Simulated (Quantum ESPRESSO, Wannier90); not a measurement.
## Wannier functions of Fe3Ge (Fm-3m)

```xyz
4
Lattice="0.0000 2.8756 2.8756 2.8756 0.0000 2.8756 2.8756 2.8756 0.0000" Properties=species:S:1:pos:R:3 pbc="T T T"
Fe     2.8756     2.8756     2.8756
Fe     1.4378     1.4378     1.4378
Fe    -1.4378    -1.4378    -1.4378
Ge     0.0000     0.0000     0.0000
```
Starting moments (μB, in the order of the record's atoms Fe Fe Fe Ge): 4.0 4.0 4.0 0.0.

Structure: Materials Project mp-20711, symmetrised, not relaxed again. Not found in the COD (Crystallography Open Database) copy used, which has the formula in other groups; not checked further. Level: PBEsol, spinors with spin-orbit coupling, ferromagnetic start along z; pw.x of Quantum ESPRESSO at 72 Ry with PseudoDojo potentials, 4×4×4 k-points, Wannier90. Density: 12×12×12 mesh, cold smearing 0.01 Ry. Only the ferromagnetic state was computed; other magnetic orders were not tried.

A tight-binding model is made by disentanglement and projection with no localisation steps (num_iter = 0), so the 62 orbitals stay atom-like: hydrogen-like Fe: s;p;d; Ge: s;p, axes along x, y, z; frozen window up to 3.00 eV relative to the Fermi level. It follows pw.x to 13 meV rms for states up to 1.0 eV relative to the Fermi level. Matrix elements depend on this choice of orbitals and windows.

The 45 largest hoppings ⟨m,0|H|n,R⟩ between different sites (one of each Hermitian pair; signs follow the real orbitals' lobes; the list may end inside a set of equal values):

```
m              n      R  distance of the centres (Å)  t (eV)  Im t (eV)
-------  -------  -----  ---------------------------  ------  ---------
Fe2 pz↓  Fe3 pz↓  0 0 1                         2.88   2.284      0.000
Fe2 pz↓  Fe3 pz↓  1 1 0                         2.88   2.284      0.000
Fe2 py↓  Fe3 py↓  0 1 0                         2.88   2.284      0.000
Fe2 px↓  Fe3 px↓  0 1 1                         2.88   2.284      0.000
Fe2 px↓  Fe3 px↓  1 0 0                         2.88   2.284      0.000
Fe2 py↓  Fe3 py↓  1 0 1                         2.88   2.284      0.000
Fe2 py↑  Fe3 py↑  0 1 0                         2.88   2.249      0.000
Fe2 px↑  Fe3 px↑  1 0 0                         2.88   2.249      0.000
Fe2 py↑  Fe3 py↑  1 0 1                         2.88   2.249      0.000
Fe2 px↑  Fe3 px↑  0 1 1                         2.88   2.249      0.000
Fe2 pz↑  Fe3 pz↑  0 0 1                         2.88   2.248      0.000
Fe2 pz↑  Fe3 pz↑  1 1 0                         2.88   2.248      0.000
Fe1 py↓  Ge4 py↓  0 1 0                         2.88   2.026      0.000
Fe1 px↓  Ge4 px↓  0 1 1                         2.88   2.026      0.000
Fe1 px↓  Ge4 px↓  1 0 0                         2.88   2.026      0.000
Fe1 py↓  Ge4 py↓  1 0 1                         2.88   2.026      0.000
Fe1 pz↓  Ge4 pz↓  0 0 1                         2.88   2.025      0.000
Fe1 pz↓  Ge4 pz↓  1 1 0                         2.88   2.025      0.000
Fe1 py↑  Ge4 py↑  0 1 0                         2.88   1.955      0.000
Fe1 px↑  Ge4 px↑  0 1 1                         2.88   1.955      0.000
Fe1 px↑  Ge4 px↑  1 0 0                         2.88   1.955      0.000
Fe1 py↑  Ge4 py↑  1 0 1                         2.88   1.955      0.000
Fe1 pz↑  Ge4 pz↑  0 0 1                         2.88   1.955      0.000
Fe1 pz↑  Ge4 pz↑  1 1 0                         2.88   1.955      0.000
Fe1 s↓    Fe3 s↓  1 1 1                         2.49  -1.554      0.000
Fe2 s↓    Fe1 s↓  0 0 0                         2.49  -1.554      0.000
Fe1 s↓    Fe2 s↓  0 0 1                         2.49  -1.554      0.000
Fe1 s↓    Fe2 s↓  0 1 0                         2.49  -1.554      0.000
Fe1 s↓    Fe3 s↓  0 1 1                         2.49  -1.554      0.000
Fe1 s↓    Fe2 s↓  1 0 0                         2.49  -1.554      0.000
Fe1 s↓    Fe3 s↓  1 0 1                         2.49  -1.554      0.000
Fe1 s↓    Fe3 s↓  1 1 0                         2.49  -1.554      0.000
Fe1 s↑    Fe3 s↑  1 1 1                         2.49  -1.514      0.000
Fe2 s↑    Fe1 s↑  0 0 0                         2.49  -1.514      0.000
Fe1 s↑    Fe2 s↑  0 0 1                         2.49  -1.514      0.000
Fe1 s↑    Fe2 s↑  0 1 0                         2.49  -1.514      0.000
Fe1 s↑    Fe3 s↑  0 1 1                         2.49  -1.514      0.000
Fe1 s↑    Fe2 s↑  1 0 0                         2.49  -1.514      0.000
Fe1 s↑    Fe3 s↑  1 0 1                         2.49  -1.514      0.000
Fe1 s↑    Fe3 s↑  1 1 0                         2.49  -1.514      0.000
Fe2 pz↑   Ge4 s↑  0 0 1                         2.49   1.491      0.000
Ge4 s↑   Fe3 pz↑  0 0 1                         2.49  -1.491      0.000
Fe2 pz↑   Ge4 s↑  0 1 0                         2.49  -1.491      0.000
Ge4 s↑   Fe2 pz↑  0 0 0                         2.49   1.491      0.000
Ge4 s↑   Fe3 pz↑  0 0 0                         2.49  -1.491      0.000
```
